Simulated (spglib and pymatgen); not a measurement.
```
CELL_PARAMETERS angstrom
      3.30203     0.00000     0.00000
     -1.65102     2.85964     0.00000
      0.00000     0.00000     3.94602
ATOMIC_POSITIONS crystal
  Gd 0.00000 0.00000 0.00000
  B  0.66667 0.33333 0.50000
  B  0.33333 0.66667 0.50000
```

Question: Give the reciprocal lattice vectors (with 2π) and the volume of the Brillouin zone.

Answer: rows in 1/Å:
```
1.9028  1.0986  0.0000
0.0000  2.1972  0.0000
0.0000  0.0000  1.5923
```

Zone volume 6.657 Å⁻³.

Question: How many irreducible k-points remain of a Γ-centred 12×12×6 mesh, with time reversal?

Answer: 76 of 864.

Coordinates from mp-425 of the Materials Project (computed, not measured). (spglib and pymatgen; tolerance 0.01 Å.)
